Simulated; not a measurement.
System: Si2MoN4 (MoSi2N4 type monolayer).

The cell holds 7 atoms: 1 Mo, 4 N and 2 Si. Cell: a = 2.878 Å, b = 2.878 Å, c = 37.100 Å, α = 90.0°, β = 90.0°, γ = 120.0°. It derives from Mo1N4Si2. Vacuum lies along c.

```xyz
7
Lattice="2.8780 0.0000 0.0000 -1.4390 2.4925 0.0000 0.0000 0.0000 37.1000" Properties=species:S:1:pos:R:3
Mo    0.0000    0.0000   18.5500
N     0.0000    1.6616   19.7840
N     0.0000    1.6616   17.3160
Si    0.0000    1.6616   21.5192
Si    0.0000    1.6616   15.5808
N     1.4390    0.8308   22.0309
N     1.4390    0.8308   15.0691
```

The structure was relaxed with PBEsol-D3(BJ). In the band run's own cell and settings the largest force is 0.09 eV/Å. The runs that relaxed it are not among those shown.

Gaps computed with an electronic-structure code without a self-energy: PBEsol 1.78 eV and PBEsol+SOC 1.78 eV.

What gap should G0W0 on PBEsol give (9×9×1 mesh, 316 empty bands, screening to 65 eV, PAW set soft_1 files)?

About 2.70 eV: on its mesh the run moves the gap from 1.78 eV by +0.92 eV. Bands and cutoff are finite, so the gap is not at the basis limit. The miss can reach some tenths of an eV and take either sign; the mesh is an error of its own. The mesh in the plane is coarse for a sheet; gap and any exciton binding can still move on denser ones. The many-body steps are scalar-relativistic: spin-orbit coupling is not in them.

Measured cost of this study's runs, whether or not they are used above (Si2MoN4, 7 atoms, k-mesh 9×9×1, cutoff 420 eV), all on 1 × NVIDIA H100 80GB HBM3 (shared by up to 6 runs) with 2 threads of AMD EPYC 7R13 (Zen 3), shared host:

| run | level | empty bands | screening cutoff | frequencies | wall time |
| --- | --- | --- | --- | --- | --- |
| SCF and bands | PBEsol | – | – | – | 7 s |
| G0W0 | PBEsol | 316 | 65 eV | contour deformation | 60 s |
| SCF and bands | PBEsol, spin-orbit | – | – | – | 9.8 s |

[Paths, hosts, dates, memory and timing lines, banners, echoed tables and standing remarks are left out of the program output.]

[Logs are printed without paths, hosts, clocks, repeated set-up lines and the standing remarks that a program may print on its own settings, such as how far it seeks lower states.]

[Runs of the session that timed out or met a known fault of the program may be left out.]

[Cells called generated may have been cut or substituted from an entry of the Crystallography Open Database or the Materials Project.]

[Hosts, paths, dates, database ids (printed as entryN), source tags and the programs' standing remarks are cut or masked in the printed files.]
